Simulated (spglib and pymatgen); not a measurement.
**MgH2(SeO4)2 structure problem**

Space group P2₁/c (No. 14); a = 5.2122 Å, b = 8.6906 Å, c = 8.5728 Å, α = γ = 90.00°, β = 118.47°

```csv
atom,site,symmetry,x,y,z
Mg,2a,-1,0.0000,0.0000,0.0000
H,4e,1,0.4418,0.4868,0.1526
Se,4e,1,0.6644,0.1818,0.2150
O,4e,1,0.3129,0.5814,0.1019
O,4e,1,0.3419,0.1489,0.0419
O,4e,1,0.0583,0.6318,0.3151
O,4e,1,0.6948,0.3648,0.2797
```

Primitive lattice vectors (Å):
```
 5.2122   0.0000   0.0000
 0.0000   8.6906   0.0000
-4.0867   0.0000   7.5360
```

### Question
Give the reciprocal lattice vectors (with 2π) and the volume of the Brillouin zone.

### Answer
rows in 1/Å:
```
1.2055  0.0000  0.6537
0.0000  0.7230  0.0000
0.0000  0.0000  0.8338
```

Zone volume 0.7267 Å⁻³.

### Question
How many irreducible k-points remain of a Γ-centred 8×4×6 mesh, with time reversal?

### Answer
78 of 192.

Coordinates from mp-24546 of the Materials Project (computed, not measured). By spglib and pymatgen, symprec 0.01 Å.
